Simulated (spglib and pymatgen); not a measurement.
## Sc₂GaB₂Ir₅: one structure

This cell was written in a non-standard basis with a shifted origin.

```xyz
20
Lattice="9.4055 0.0000 3.0733 0.0000 0.0000 3.0733 9.4055 -9.4055 0.0000" Properties=species:S:1:pos:R:3 pbc="T T T"
B     14.7619    -6.4430     2.9334
B      3.0050    -1.7402     2.9334
B     17.1133    -8.7944     2.9334
B     10.0591    -4.0916     2.9334
Ga     6.5320    -2.9159     2.9334
Ga    11.2348    -7.6187     2.9334
Ir     7.2045    -0.8855     4.4700
Ir     5.8596    -4.9463     1.3967
Ir    11.2348    -2.9159     4.4700
Ir     9.2044    -8.2912     1.3967
Ir    13.2652    -6.9462     4.4700
Ir     4.5017    -2.2434     1.3967
Ir    10.5623    -5.5883     4.4700
Ir     8.5624    -3.5884     4.4700
Ir     2.5018    -0.2435     1.3967
Ir    15.9376    -7.6187     4.4700
Sc     9.5866    -1.2677     2.9334
Sc     8.1803    -5.9704     2.9334
Sc    12.8830    -4.5641     2.9334
Sc    14.2894    -9.2669     2.9334
```

Task: What is the symmetry of this crystal? Give space group, standard cell and sites.

Result: Tetragonal, point group 4/mmm, Pearson symbol tP20; the primitive cell holds 20 atoms. Sites, in one of the equivalent choices of origin:

Space group P4/mbm (No. 127); a = 9.406 Å, b = 9.406 Å, c = 3.073 Å, α = 90.00°, β = 90.00°, γ = 90.00°

```json
[
 {"atom": "Sc", "site": "4g", "symmetry": "m.2m", "x": "0.1752", "y": "0.3248", "z": "0.0000"},
 {"atom": "Ga", "site": "2a", "symmetry": "4/m..", "x": "0.0000", "y": "0.0000", "z": "0.0000"},
 {"atom": "B", "site": "4g", "symmetry": "m.2m", "x": "0.3750", "y": "0.1250", "z": "0.0000"},
 {"atom": "Ir", "site": "8j", "symmetry": "m..", "x": "0.2159", "y": "0.0715", "z": "0.5000"},
 {"atom": "Ir", "site": "2c", "symmetry": "m.mm", "x": "0.0000", "y": "0.5000", "z": "0.5000"}
]
```

The structure is the DFT-relaxed one (GGA, GGA+U or r2SCAN) of Materials Project entry mp-1208983. By spglib and pymatgen, symprec 0.01 Å.
